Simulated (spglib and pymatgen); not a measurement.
# Rb5Sb4: a form to analyse

```cif
data_Rb10Sb8
_chemical_formula_sum 'Rb10 Sb8'
_space_group_name_H-M_alt 'Cm'
_space_group_IT_number 8
_space_group_name_Hall 'C -2y'
_cell_length_a 12.95743
_cell_length_b 5.73941
_cell_length_c 11.70561
_cell_angle_alpha 90.000
_cell_angle_beta 112.785
_cell_angle_gamma 90.000
loop_
_atom_site_label
_atom_site_type_symbol
_atom_site_symmetry_multiplicity
_atom_site_Wyckoff_symbol
_atom_site_fract_x
_atom_site_fract_y
_atom_site_fract_z
_atom_site_occupancy
Rb1 Rb 2 a 0.24826 0.00000 0.66521 1
Rb2 Rb 2 a 0.24266 0.50000 0.33145 1
Rb3 Rb 2 a 0.10222 0.50000 0.89421 1
Rb4 Rb 2 a 0.39312 0.00000 0.10123 1
Rb5 Rb 2 a 0.48763 0.00000 0.49255 1
Sb1 Sb 2 a 0.45286 0.50000 0.68112 1
Sb2 Sb 2 a 0.04230 0.00000 0.31601 1
Sb3 Sb 2 a 0.89656 0.00000 0.88994 1
Sb4 Sb 2 a 0.09909 0.00000 0.10717 1
```

Which lines does a powder of this crystal give with Cu Kα1 radiation (λ = 1.54056 Å)?

Simulated powder pattern, Cu Kα1, λ = 1.54056 Å (kinematic, ideal powder, no thermal factors, no anomalous dispersion; the 30 strongest lines at most, above 1 %, up to 2θ = 90°):

```
2θ (°)  d (Å)  I/Imax (%)             hkl
------  -----  ----------  --------------
13.88   6.376          19        (-2 0 1)
14.82   5.973          30           (200)
17.13   5.173          32           (110)
25.76   3.456         100           (112)
25.80   3.451          94        (-3 1 1)
27.71   3.217          56        (-1 1 3)
30.50   2.928          60        (-3 1 3)
30.96   2.886          56           (311)
31.14   2.870          77           (020)
33.18   2.698          12           (004)
34.08   2.629          36           (401)
35.11   2.554          18        (-4 0 4)
35.74   2.510          21        (-3 1 4)
36.33   2.471         9.9           (312)
41.82   2.158          25           (005)
42.15   2.142          11        (-3 1 5)
44.87   2.018          16        (-6 0 4)
46.83   1.938          29           (421)
47.63   1.908          15        (-4 2 4)
50.16   1.817          17           (314)
52.00   1.757          24        (-7 1 2)
52.23   1.750          14           (132)
52.26   1.749          13        (-3 3 1)
53.04   1.725          24           (025)
55.01   1.668          11        (-3 3 3)
55.29   1.660          11           (331)
55.62   1.651          17        (-6 2 4)
65.91   1.416          12        (-3 1 8)
66.01   1.414          14        (-7 1 7)
83.20   1.160         9.9  (-7 3 7)+(137)
```

Structure: Materials Project mp-1219574, relaxed with DFT. (spglib and pymatgen; tolerance 0.01 Å.)
